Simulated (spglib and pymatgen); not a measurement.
This cell was written in a non-standard basis with a shifted origin.

```
Y2SiO5
1.0
    1.83393     6.85487    -6.41876
  -10.87086     0.00000     6.41876
    7.20300    -6.85487     6.41876
O Si Y
20 4 8
Direct
  0.03513   0.29896   0.36264
  0.30693   0.43426   0.98694
  0.18253   0.38536   0.67804
  0.48533   0.28676   0.57944
  0.34773   0.70466   0.25734
  0.70573   0.26036   0.53324
  0.66593   0.86436   0.92804
  0.45853   0.47246   0.43234
  0.33653   0.82576   0.09864
  0.69713   0.79426   0.17094
  0.02393   0.42006   0.20394
  0.91313   0.65226   0.02894
  0.00163   0.88296   0.66504
  0.18913   0.73936   0.78324
  0.06473   0.69046   0.47434
  0.97603   0.12016   0.90224
  0.37003   0.24176   0.79624
  0.88633   0.83796   0.88184
  0.67453   0.33046   0.29034
  0.39563   0.00456   0.55904
  0.33513   0.50056   0.46864
  0.18173   0.44676   0.81524
  0.03653   0.62416   0.99264
  0.18993   0.67796   0.64604
  0.39883   0.26116   0.30504
  0.97283   0.86356   0.15624
  0.02723   0.14076   0.43344
  0.19583   0.42066   0.11524
  0.17583   0.70406   0.34604
  0.19423   0.16986   0.86444
  0.34443   0.98396   0.02784
  0.17743   0.95486   0.59684
```

Find the space group, the conventional cell and the occupied Wyckoff positions.

Monoclinic, point group 2/m, Pearson symbol mP32; the primitive cell holds 32 atoms. Sites, in one of the equivalent choices of origin:

Space group P2₁/c (No. 14); a = 9.037 Å, b = 6.855 Å, c = 6.676 Å, α = γ = 90.00°, β = 105.95°

```csv
atom,site,symmetry,x,y,z
Y,4e,1,0.8756,0.3614,0.0602
Y,4e,1,0.5263,0.3746,0.2329
Si,4e,1,0.2002,0.4113,0.4731
O,4e,1,0.3862,0.6186,0.0608
O,4e,1,0.3844,0.1352,0.0071
O,4e,1,0.2084,0.9290,0.1609
O,4e,1,0.1046,0.2173,0.4807
O,4e,1,0.1244,0.5493,0.2737
```

The structure is the DFT-relaxed one (GGA, GGA+U or r2SCAN) of Materials Project entry mp-554420. (spglib and pymatgen; tolerance 0.01 Å.)
